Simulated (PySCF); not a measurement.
Gas-phase reaction: BCl3.NH3 + 3 BCl + 2 N → B3N3Cl3H3 + BCl3

Computed with PySCF and rigid-rotor harmonic-oscillator thermochemistry at 1 bar. † marks an energy on the PBE0/def2-TZVP geometry and frequencies; other levels use their own. MP2 freezes the core. 6-31G* has spherical d functions here. Open shells (unrestricted): N (multiplicity 4); the rest are closed-shell singlets. Adducts (BCl3.NH3) have no counterpoise correction, and HF, PBE, BLYP, B3LYP and PBE0 lack dispersion. BCl3.NH3: computed as isolated molecules; such fragments, hydroxides, amides, oligomers or adducts are transient or little studied in the gas. MP2 isn't extrapolated to the basis-set limit; its ΔH°(298 K) is -2385.3 kJ in def2-SVP and -2399.6 kJ in def2-TZVPP. The harmonic model lacks anharmonicity and excited electronic states, which grow with temperature; levels with a mode under 35 cm⁻¹ are left out. Internal rotation in BCl3.NH3 is treated as a harmonic vibration of one conformer, which makes the entropy rough. Soft modes under 120 cm⁻¹ make the harmonic entropy rough for B3N3Cl3H3.

ΔH° and ΔS° at 298 K: HF/6-31G* -1810 kJ, -608 J/K; HF/def2-TZVP† -1801 kJ, -606 J/K; MP2/def2-TZVPP† -2400 kJ, -606 J/K.

Task: With the heat capacities included, give log10 K (1 bar) at 600, 800, 1400, 1800, 2500 K from HF/6-31G*, HF/def2-TZVP†, MP2/def2-TZVPP†.

Result: 
| T (K) | HF/6-31G* | HF/def2-TZVP† | MP2/def2-TZVPP† |
|---|---|---|---|
| 600 | 125.5 | 124.9 | 177.0 |
| 800 | 86.0 | 85.6 | 124.7 |
| 1400 | 35.4 | 35.3 | 57.6 |
| 1800 | 20.5 | 20.5 | 37.8 |
| 2500 | 6.0 | 6.0 | 18.5 |
